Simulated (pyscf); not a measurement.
This saddle point was located with ωB97X-D3(BJ)/def2-SVP in PySCF.

```
Si
O 1 1.6597
H 2 0.9636 1 117.78
H 1 1.4739 2 98.53 3 173.24
H 1 1.4756 4 117.09 2 -122.83
F 1 1.9381 4 139.89 2 96.43
H 6 1.0913 1 88.84 4 54.95
Cl 7 1.5975 6 140.03 1 -4.02
```
Charge 0, spin multiplicity 1.

Surface: singlet, charge 0. Lowest wavenumbers (cm⁻¹): 446i, 68, 297, 365, 451.

Task: What reaction is this the transition state of?

Result: HO–SiH₂–F (SMILES O[SiH2]F) + HCl (SMILES Cl) ⇌ HO–SiH₂–Cl (SMILES O[SiH2]Cl) + HF (SMILES F), a four-centre exchange read from left to right: F–Si, Cl–H broken and Cl–Si, F–H formed. At CCSD(T)/def2-TZVPP + ΔMP2(QZVPP) it lies +36.1 kcal/mol from the left side and +25.4 kcal/mol from the right (each side as separated species at their lowest minima found). On the product side the descent ends in a complex, 6.9 kcal/mol under the separated species and 29.8 kcal/mol under the saddle at ωB97X-D3(BJ)/def2-TZVP. At ωB97X-D3(BJ) the barrier from the zero used here is 32.1 kcal/mol. This is the saddle that the search found; another between the same sides may lie lower. The CCSD(T) − MP2 part came from the unnamed code, without density fitting, on the same reference.
